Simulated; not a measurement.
C₂H₂ (SMILES [C]=C), singlet, geometry from GFN2-xTB. Base run: the program with PBE/pcseg-1.

Geometry (Å):
```xyz
4

C     -0.4236     0.0421     0.1865
C      0.7459    -0.0742    -0.3285
H     -0.6583     0.7353     0.9823
H     -1.2755    -0.5430    -0.1307
```
Charge 0, spin multiplicity 1.
All else is at the program's defaults.
Base energy -77.13538 Eh.

Variants of this job, named by their change:

| change | ΔE vs base (mEh) |
|---|---|
| base | 0.000 |
| lower_state_search = full | 0.000 |
| point_charge = charge:1.0 position_ang:0.5294, 0.2676, -3.9735 | -11.349 |
| final_grid = 4, 8, 17 | 0.241 |
| final_grid = 10, 20, 41 | 0.000 |
| final_grid = 14, 28, 59 | 0.000 |
| nuclear_model = gaussian | 0.006 |
| point_charge = charge:0.5 position_ang:-1.029, 1.4885, 4.1348 | 4.326 |
| lower_state_search = light | 0.000 |
| final_grid = 6, 12, 29 | -0.002 |
| fitting.mean_field = cc-pVTZ-JKFIT | -0.034 |
